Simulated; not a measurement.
# 1T-ZnBrI monolayer in a perpendicular field

Wanted: the out-of-plane response of the 1T-ZnBrI monolayer. A positive field points along +c.

Method: plane-wave DFT, PBE-D3(BJ), built-in PAW.

## (1) The starting structure

The cell holds 3 atoms: 1 I, 1 Zn and 1 Br. Its edges and angles: a = 3.707 Å, b = 3.707 Å, c = 35.959 Å, α = 90.0°, β = 90.0°, γ = 120.0°. Vacuum lies along c.

## (2) Relaxing the slab

The starting cell is a guess, so the in-plane lattice and the atoms are relaxed first, with the slab cut off from its images along the normal.

input.yaml

```yaml
crystal:
  lattice:
    - [3.707297, 0.0, 0.0]
    - [-1.8536485, 3.2106133814, 0.0]
    - [0.0, 0.0, 35.9591155468]
  atoms:
    - { symbol: I, position: [0.6666666667, 0.3333333333, 0.4658067849] }
    - { symbol: Zn, position: [0.0, 0.0, 0.5053157599] }
    - { symbol: Br, position: [0.3333333333, 0.6666666667, 0.5341932151] }
  periodic: [true, true, false]
kpoints:
  mp_grid: { grid: [12, 12, 1] }
hamiltonian:
  xc: pbe
  dispersion: d3bj
scf:
  occupations: { method: fermi_dirac, width: 0.05 }
  convergence: { dr2_threshold: 1.0e-09 }
relax:
  f_tol: 0.004
  max_steps: 90
  cell: {}
output:
  write_potential: true
  write_density: true
  volumetric_format: npy
```

Command:

```sh
$ dft run input.yaml --threads 2 --pin off --max-ram 3072MiB --backend cpu --events-out ev --progress --plain --runs-dir out
```

Numbers of over 12 decimals in the logs are rounded to 6 here.

The log of the run:

```text
Warning: relax.cell: scf.convergence.dr2_threshold = 1e-9 eV is looser than the 1.93262159388e-10 eV advised for a relaxation that steers and ends on the stress (1e-10 eV for each atom of the cell: 3, times the square of relax.cell.stress_2d_tol = 0.05 N/m over 12.5 Å (the atoms' height at the walk's start and 5 Å past either face), 4.013e-2 GPa, over a crystal's default 0.05). What an SCF threshold leaves in a stress goes as its square root, and in the free energy as the threshold itself, and one threshold admits the most on a small cell: [figures from the program's tests cut] Set scf.convergence.dr2_threshold to 1.93262159388e-10 eV or tighter. [rest of the remark cut]
Engine: dft, x86_64-unknown-linux-gnu
Pseudopotentials: kind: paw
Pseudopotential: I, paw, valence charge 17, recommended cutoff 420 eV (normal), I.paw
Pseudopotential: Zn, paw, valence charge 12, recommended cutoff 420 eV (normal), Zn.paw
Pseudopotential: Br, paw, valence charge 7, recommended cutoff 420 eV (normal), Br.paw
Functional definition: PBE
  parameter kappa = 0.804
  parameter beta = 0.066725
  exchange = pbe_x(kappa = kappa, mu = beta*pi^2/3)
  correlation = pbe_c(beta = beta)
Crystal: 3 atoms, lattice volume = 428.010 Å³
Basis set: ecut = 420 eV, 8401 PW (Γ), exchange–correlation on 50×50×486 points (8 copies of the dense FFT grid, shifted against one another)
Bands: 22, of which v1, the nominal top of the filled ones, is band 18 counted from 1 (17 counted from 0)
Symmetry: 6 space group operations
Space group: P3m1 (ITA 156), of the structure as read, at distance tolerance 7.5e-5 Å
k-points: 19 of 144 (time reversal used)
Non-local potential: I, projectors of the file, l = 0: 2, l = 1: 2, l = 2: 2, l = 3: 2
Non-local potential: Zn, projectors of the file, l = 0: 2, l = 1: 2, l = 2: 3, l = 3: 1
Non-local potential: Br, projectors of the file, l = 0: 2, l = 1: 2, l = 2: 2
PAW form: soft (Blöchl's): semilocal exchange-correlation on the pseudo side does not see the compensation charge
PAW one-centre angular grid: I, 590 points (default); XC on 64 Gauss nodes
PAW one-centre angular grid: Zn, 590 points (default); XC on 64 Gauss nodes
PAW one-centre angular grid: Br, 110 points (default); XC on 64 Gauss nodes
Initial density: superposition of atomic densities (neutral atoms: chi_scale 0, normalization atom), corrected by the library's trained network
Initial wavefunctions: pseudopotential atomic-orbital guess
Functional: x = pbe(κ = 0.804, μ = 0.219515), c = pbe(β = 0.066725)
SCF iter   1: F=—  HF=-13616.057514 eV  |F-HF|=—  |Δ(HF+E_count)|=         —  Δρ=9.93e-4  dr2=1.53e-2  ethr=1.77e-3  ⟨swp⟩=18.7  Hψ=4193  notcnv=0
preconditioner: auto → Resta (q_TF=auto, 1.806 Å⁻¹)  ε∞=1.6  [insulator: Δε(μ)=2.427 eV  Ē_g=11.776 eV  σ=0.050 eV  W_gap=1.00  n_scr=20 (ndim 8)  ℏωp=9.2 eV  f_vac=0.816  D(μ)=0.00/eV (n_scr^D=0)  ε∞_Penn≈1.6  vacuum switching on, ρ_ref=1.0e-2 e/Å³]
SCF iter   2: F=—  HF=-13616.057789 eV  |F-HF|=—  |Δ(HF+E_count)|=   2.75e-4  Δρ=5.99e-4  dr2=8.56e-3  ethr=4.25e-5  ⟨swp⟩=4.7  Hψ=1408  notcnv=0
SCF iter   3: F=—  HF=-13616.056617 eV  |F-HF|=—  |Δ(HF+E_count)|=   1.17e-3  Δρ=2.78e-4  dr2=5.29e-4  ethr=2.38e-5  ⟨swp⟩=3.3  Hψ=715  notcnv=0
SCF iter   4: F=—  HF=-13616.057124 eV  |F-HF|=—  |Δ(HF+E_count)|=   5.07e-4  Δρ=1.71e-4  dr2=1.38e-4  ethr=1.47e-6  ⟨swp⟩=3.8  Hψ=1030  notcnv=0
SCF iter   5: F=—  HF=-13616.057124 eV  |F-HF|=—  |Δ(HF+E_count)|=   2.74e-7  Δρ=5.06e-5  dr2=7.65e-6  ethr=3.84e-7  ⟨swp⟩=2.5  Hψ=782  notcnv=0
SCF iter   6: F=—  HF=-13616.057119 eV  |F-HF|=—  |Δ(HF+E_count)|=   5.11e-6  Δρ=1.71e-5  dr2=1.15e-6  ethr=2.13e-8  ⟨swp⟩=3.4  Hψ=1049  notcnv=0
SCF iter   7: F=—  HF=-13616.057199 eV  |F-HF|=—  |Δ(HF+E_count)|=   8.01e-5  Δρ=6.47e-6  dr2=2.22e-7  ethr=3.20e-9  ⟨swp⟩=2.9  Hψ=840  notcnv=0
SCF iter   8: F=—  HF=-13616.057199 eV  |F-HF|=—  |Δ(HF+E_count)|=   3.96e-7  Δρ=1.72e-6  dr2=1.48e-8  ethr=6.16e-10  ⟨swp⟩=3.4  Hψ=802  notcnv=0
SCF iter   9: F=-13616.057199 eV  HF=-13616.057199 eV  |F-HF|=6.01e-9  |Δ(HF+E_count)|=   4.48e-8  Δρ=5.70e-7  dr2=9.05e-10  ethr=2.78e-12  ⟨swp⟩=10.8  Hψ=4088  notcnv=0
SCF 1 converged in 9 iterations: F = -13616.057199 eV  dr2 = 9.05e-10
  greatest PAW one-centre occupation: 0.999 electrons in one spin orbital (limit 2), on the I atom at site 0 (counted from 0), in its partial waves of l = 2
relax step   1: F+E_penalty+E_count = -13616.05719946 eV  Δ(F+E_penalty+E_count) = +0.000e0 eV  max|allowed force component| = 4.369e0 eV/Å  Δτ_max = 0.0000 Å  P = +13.286 N/m  Ω = 428.010 Å³  fix = [c, alpha, beta]  reactions: c +0.000 N/m  (9 SCF iters, accepted)
Crystal: 3 atoms, lattice volume = 433.940 Å³
Basis set: ecut = 420 eV, 8521 PW (Γ), exchange–correlation on 50×50×486 points (8 copies of the dense FFT grid, shifted against one another)
Initial density: handed on by an earlier stage of this run
Initial wavefunctions: those handed on with the density
iter 1 solved again at ethr=9.26e-5 eV; its pass at ethr=3.10e-3 eV (dr2=3.33e-2 eV) is discarded
SCF iter   1: F=—  HF=-13617.237865 eV  |F-HF|=—  |Δ(HF+E_count)|=         —  Δρ=3.17e-3  dr2=3.16e-2  ethr=9.26e-5  ⟨swp⟩=3.3  Hψ=3801  notcnv=0
preconditioner: auto → Resta (q_TF=auto, 1.802 Å⁻¹)  ε∞=1.6  [insulator: Δε(μ)=2.044 eV  Ē_g=11.382 eV  σ=0.050 eV  W_gap=1.00  n_scr=20 (ndim 8)  ℏωp=9.1 eV  f_vac=0.806  D(μ)=0.00/eV (n_scr^D=0)  ε∞_Penn≈1.6  vacuum switching on, ρ_ref=9.4e-3 e/Å³]
SCF iter   2: F=—  HF=-13617.233006 eV  |F-HF|=—  |Δ(HF+E_count)|=   4.86e-3  Δρ=1.51e-3  dr2=8.84e-3  ethr=8.77e-5  ⟨swp⟩=3.5  Hψ=678  notcnv=0
SCF iter   3: F=—  HF=-13617.233156 eV  |F-HF|=—  |Δ(HF+E_count)|=   1.50e-4  Δρ=6.42e-4  dr2=6.54e-3  ethr=2.46e-5  ⟨swp⟩=3.6  Hψ=931  notcnv=0
SCF iter   4: F=—  HF=-13617.232317 eV  |F-HF|=—  |Δ(HF+E_count)|=   8.39e-4  Δρ=1.87e-4  dr2=1.59e-4  ethr=1.82e-5  ⟨swp⟩=2.8  Hψ=666  notcnv=0
SCF iter   5: F=—  HF=-13617.232345 eV  |F-HF|=—  |Δ(HF+E_count)|=   2.88e-5  Δρ=6.66e-5  dr2=1.54e-5  ethr=4.43e-7  ⟨swp⟩=3.2  Hψ=985  notcnv=0
SCF iter   6: F=—  HF=-13617.232349 eV  |F-HF|=—  |Δ(HF+E_count)|=   3.82e-6  Δρ=2.19e-5  dr2=1.78e-6  ethr=4.27e-8  ⟨swp⟩=3.0  Hψ=899  notcnv=0
SCF iter   7: F=—  HF=-13617.232423 eV  |F-HF|=—  |Δ(HF+E_count)|=   7.38e-5  Δρ=1.44e-5  dr2=7.54e-7  ethr=4.95e-9  ⟨swp⟩=2.8  Hψ=827  notcnv=0
SCF iter   8: F=—  HF=-13617.232423 eV  |F-HF|=—  |Δ(HF+E_count)|=   2.34e-7  Δρ=4.18e-6  dr2=4.86e-8  ethr=2.09e-9  ⟨swp⟩=2.6  Hψ=753  notcnv=0
SCF iter   9: F=—  HF=-13617.232423 eV  |F-HF|=—  |Δ(HF+E_count)|=   2.77e-8  Δρ=1.43e-6  dr2=6.63e-9  ethr=1.35e-10  ⟨swp⟩=2.7  Hψ=922  notcnv=0
[...]
SCF 3 converged in 10 iterations: F = -13617.614914 eV  dr2 = 1.44e-10
relax step   3: F+E_penalty+E_count = -13617.61491407 eV  Δ(F+E_penalty+E_count) = -3.825e-1 eV  max|allowed force component| = 1.002e-1 eV/Å  Δτ_max = 0.2000 Å  P = +1.995 N/m  Ω = 445.502 Å³  energy of the carried Pulay correction = -1.302e-3 eV  fix = [c, alpha, beta]  reactions: c +0.000 N/m  (10 SCF iters, accepted)
[...]
relax step   4: F+E_penalty+E_count = -13617.65400635 eV  Δ(F+E_penalty+E_count) = -3.909e-2 eV  max|allowed force component| = 2.927e-2 eV/Å  Δτ_max = 0.0262 Å  P = +0.790 N/m  Ω = 462.424 Å³  energy of the carried Pulay correction = -2.513e-3 eV  fix = [c, alpha, beta]  reactions: c +0.000 N/m  (9 SCF iters, accepted)
[...]
relax step   5: F+E_penalty+E_count = -13617.66182209 eV  Δ(F+E_penalty+E_count) = -7.816e-3 eV  max|allowed force component| = 4.820e-3 eV/Å  Δτ_max = 0.0173 Å  P = +0.098 N/m  Ω = 473.947 Å³  energy of the carried Pulay correction = -3.312e-3 eV  fix = [c, alpha, beta]  reactions: c +0.000 N/m  (8 SCF iters, accepted)
[...]
relax step   6: F+E_penalty+E_count = -13617.66184929 eV  Δ(F+E_penalty+E_count) = -2.720e-5 eV  max|allowed force component| = 5.092e-3 eV/Å  Δτ_max = 0.0021 Å  P = +0.008 N/m  Ω = 475.522 Å³  energy of the carried Pulay correction = -3.420e-3 eV  fix = [c, alpha, beta]  reactions: c +0.000 N/m  (6 SCF iters, accepted)
[...]
relax step   7: F+E_penalty+E_count = -13617.66184574 eV  Δ(F+E_penalty+E_count) = +3.545e-6 eV  max|allowed force component| = 2.741e-3 eV/Å  Δτ_max = 0.0008 Å  P = +0.000 N/m  Ω = 475.604 Å³  energy of the carried Pulay correction = -3.425e-3 eV  fix = [c, alpha, beta]  reactions: c +0.000 N/m  (7 SCF iters, accepted)
Basis set: ecut = 420 eV, 9457 PW (Γ), exchange–correlation on 54×54×486 points (8 copies of the dense FFT grid, shifted against one another)
Initial wavefunctions: pseudopotential atomic-orbital guess (no wavefunctions were taken with the density)
iter 1 solved again at ethr=1.80e-5 eV; its pass at ethr=3.10e-3 eV (dr2=6.48e-3 eV) is discarded
SCF iter   1: F=—  HF=-13617.640233 eV  |F-HF|=—  |Δ(HF+E_count)|=         —  Δρ=4.59e-4  dr2=2.99e-5  ethr=1.80e-5  ⟨swp⟩=4.2  Hψ=5042  notcnv=0
eigensolver tolerance schedule: the retry pair's looser diagonalisation over-reported the residual by 215.94 of it (diagonalisation noise at an unbounded share of the residual, at the tolerance the schedule requests for it); recorded, not acted on — ethr = c·dr2/N_el stays at c = 1.0e-1
preconditioner: auto → Resta (q_TF=auto, 1.774 Å⁻¹)  ε∞=1.7  [insulator: Δε(μ)=2.122 eV  Ē_g=10.758 eV  σ=0.050 eV  W_gap=1.00  n_scr=20 (ndim 8)  ℏωp=8.7 eV  f_vac=0.801  D(μ)=0.00/eV (n_scr^D=0)  ε∞_Penn≈1.7  vacuum switching on, ρ_ref=8.4e-3 e/Å³]
SCF iter   2: F=—  HF=-13617.656106 eV  |F-HF|=—  |Δ(HF+E_count)|=   1.59e-2  Δρ=2.35e-4  dr2=1.45e-5  ethr=8.29e-8  ⟨swp⟩=4.3  Hψ=1145  notcnv=0
SCF iter   3: F=—  HF=-13617.662403 eV  |F-HF|=—  |Δ(HF+E_count)|=   6.30e-3  Δρ=8.54e-5  dr2=3.87e-6  ethr=4.02e-8  ⟨swp⟩=3.2  Hψ=836  notcnv=0
SCF iter   4: F=—  HF=-13617.663781 eV  |F-HF|=—  |Δ(HF+E_count)|=   1.38e-3  Δρ=1.70e-5  dr2=8.75e-7  ethr=1.08e-8  ⟨swp⟩=3.1  Hψ=880  notcnv=0
SCF iter   5: F=—  HF=-13617.663934 eV  |F-HF|=—  |Δ(HF+E_count)|=   1.53e-4  Δρ=6.25e-6  dr2=4.79e-7  ethr=2.43e-9  ⟨swp⟩=2.3  Hψ=678  notcnv=0
SCF iter   6: F=—  HF=-13617.663943 eV  |F-HF|=—  |Δ(HF+E_count)|=   9.86e-6  Δρ=2.24e-6  dr2=2.75e-8  ethr=1.33e-9  ⟨swp⟩=2.7  Hψ=589  notcnv=0
SCF iter   7: F=—  HF=-13617.663946 eV  |F-HF|=—  |Δ(HF+E_count)|=   2.99e-6  Δρ=7.64e-7  dr2=4.70e-9  ethr=7.65e-11  ⟨swp⟩=3.5  Hψ=989  notcnv=0
SCF iter   8: F=-13617.663947 eV  HF=-13617.663947 eV  |F-HF|=5.77e-8  |Δ(HF+E_count)|=   3.28e-7  Δρ=1.85e-7  dr2=1.44e-10  ethr=2.78e-12  ⟨swp⟩=16.3  Hψ=4390  notcnv=0
SCF 8 converged in 8 iterations: F = -13617.663947 eV  dr2 = 1.44e-10
relax step   8: F+E_penalty+E_count = -13617.66394684 eV  Δ(F+E_penalty+E_count) = -2.101e-3 eV  max|allowed force component| = 3.056e-3 eV/Å  Δτ_max = 0.0000 Å  P = -0.017 N/m  Ω = 475.604 Å³  fix = [c, alpha, beta]  reactions: c -0.000 N/m  stress off target by 1.73e-2 N/m on what of the cell is left free  SCF on the basis re-selected at this cell (its energy is not comparable with the rows above)  (8 SCF iters)
basis re-selected at this cell: Δ(F+E_penalty+E_count) = -2.101e-3 eV, ΔP = -0.018 N/m vs the last step (what re-selecting the basis moved, of the pressure what is left beyond the Pulay correction that the steps carried, after the strain that the cell walked since its last selection, with what the two solves' SCF thresholds leave and, on support functions, any second-order correction that the steps lacked; it is no measure of the basis error at this ecutwfc). The dense FFT grid was sized anew with the basis: this SCF ran on 27×27×243 points, the steps before it on 25×25×243, so part of this shift can come from that change (see relax.cell in the input reference). [rest of the remark cut]
WARN: The input density's exchange-correlation potential varies sharply where the density is thin. Do not read a vacuum level from v_tot or v_xc, or from such a field of the output density. On a cell that repeats whose density bears no net charge and no dipole along the vacuum's axis use v_es (v_loc + v_h of the components); under efield.dipole_correction with no amplitude use v_es + v_field, which holds any external [...]
SCF converged after 8 iterations
Free energy (F): -13617.663947 eV
Harris-Foulkes:  -13617.663947 eV  (|F-HF|=5.77e-8)
Internal energy: -13617.663947 eV  (E = F + TS)
E sigma→0 (E₀):  -13617.663947 eV
Fermi energy:    -4.919033 eV
--- Per-component energies (eV) ---
  E_band       = -799.510412
  E_kinetic    = 452.278121
  E_local      = -70282.974176  (includes V_loc(G=0)·N_el)
  E_nonlocal   = 597.267671
  E_hartree    = 34773.747203
  E_xc         = -527.874166
  E_vxc        = -281.755827  (∫ρ·V_xc dr)
  E_paw        = -8894.740013  (= ΣΔE_a)
  E_vpaw       = -831.819929  (= ΣTr[D̂ρ^β])
  E_aug_tail   = -0.000370  (compensation charges beyond the density's cutoff)
  E_ewald      = 30265.311311
  E_disp       = -0.679527  (pairwise vdW)
  E_smearing   = -0.000000  (= −TS)
  E_closure    = -0.000000  (closes the sum)
  Σ components = -13617.663947   (vs F -13617.663947, Δ=0.00e0)
--- Forces (eV/Å), atoms counted from 1 ---
  atom   1  I      0.00000000     0.00000000     0.00305576
  atom   2  Zn     0.00000000    -0.00000000    -0.00278525
  atom   3  Br    -0.00000000     0.00000000    -0.00027183
  max |Σ_I F_I| component: 1.32e-6 eV/Å
--- 2D stress c σ (N/m, compression-positive) ---
       -0.017346       0.000000       0.000000
        0.000000      -0.017346      -0.000000
        0.000000      -0.000000      -0.000000
  P = ½ c Tr σ = -0.0173 N/m
--- Band table (eV; the first three rows and the last of 19) ---
  k-point 0: bands = [... 14 lower, -7.2806, -7.2806, -5.9854, -5.9854, -3.3920, -1.3314 (-1.3314°), -0.5215, -0.1522]
  k-point 1: bands = [... 14 lower, -7.3999, -7.3482, -6.3594, -6.0397, -3.1487, -1.0155 (-1.0155°), -0.5155, -0.1716]
  k-point 2: bands = [... 14 lower, -7.5279, -7.3330, -7.1146, -6.1759, -2.7961, -0.9458 (-0.9458°), -0.2945, 0.0969]
  k-point 18: bands = [... 14 lower, -9.2170, -8.8667, -7.3927, -7.0099, -3.0624, -0.0155, 0.7173, 1.5933]
  ° read free of the cell's end (the report's vacuum.weakly_bound_levels)
--- Relaxed structure (7 steps of the walk, 7 accepted, 1 SCFs on fresh bases) ---
  F+E_penalty+E_count = -13617.66394684 eV   max|allowed force component| = 3.056e-3 eV/Å   (the final SCF, on the basis selected at the relaxed cell)
  cell:  # Å, volume = 475.6037 Å³
    - [3.907984, 1.485382400401401e-17, 0]
    - [-1.953992, 3.384413, 0]
    - [0, 0, 35.9591155468]
  atoms:
    - { symbol: I, position: [0.666667, 0.333333, 0.457468] }
    - { symbol: Zn, position: [-1.0592132319404736e-18, 0, 0.503840] }
    - { symbol: Br, position: [0.333333, 0.666667, 0.544007] }
```

Elapsed: 77 s, on 2 threads of Intel Xeon Platinum 8375C at 2.90GHz (Ice Lake), shared host; peak memory 0.78 GiB; 2.5 min of CPU time.

Step by step:

```csv
step,energy less that of the first step (eV),largest force component (eV/Å),volume (Å³)
1,0.0000,4.3687,428.01
2,-1.1752,2.0222,433.94
3,-1.5577,0.1002,445.50
4,-1.5968,0.0293,462.42
5,-1.6046,0.0048,473.95
6,-1.6046,0.0051,475.52
7,-1.6046,0.0027,475.60
8*,-1.6067,0.0031,475.60
```

Relaxation steps marked * repeat the geometry before them on a plane-wave basis chosen anew for their cell, so energy and pressure can jump there.

The run keeps the 6 symmetry operations that it works with, so distortions that break them were not tested.

```csv
cell as run,before,after,change
a (Å),3.707,3.908,+5.4 %
b (Å),3.707,3.908,+5.4 %
```

The atoms that moved most (Å, along periodic axes as changes of fractional coordinates times the final cell, across vacuum about the mean position):

```csv
atom,dx,dy,dz,length
Br3,0.000,0.000,0.353,0.353
I1,0.000,0.000,-0.300,0.300
Zn2,0.000,0.000,-0.053,0.053
```

Final coordinates:

```xyz
3
Lattice="3.9080 0.0000 0.0000 -1.9540 3.3844 0.0000 0.0000 0.0000 35.9591" Properties=species:S:1:pos:R:3
I     1.9540    1.1281   16.4502
Zn    0.0000    0.0000   18.1177
Br    0.0000    2.2563   19.5620
```

Numbers from this step:

* gap on the k-mesh: 2.123 eV

The lattice constant a goes from 3.707 to 3.908 Å.

(Continued in part 2 of 2.)

[Logs are printed without paths, hosts, clocks, repeated set-up lines and the standing remarks that a program may print on its own settings, such as how far it seeks lower states.]

[Hosts, paths, dates, database ids (printed as entryN), source tags and the programs' standing remarks are cut or masked in the printed files.]

[Maps of the electrostatic potential energy from the program leave out the sawtooth potential of an applied field or a dipole correction, so their vacuum need not be flat; planar profiles and work functions include it.]
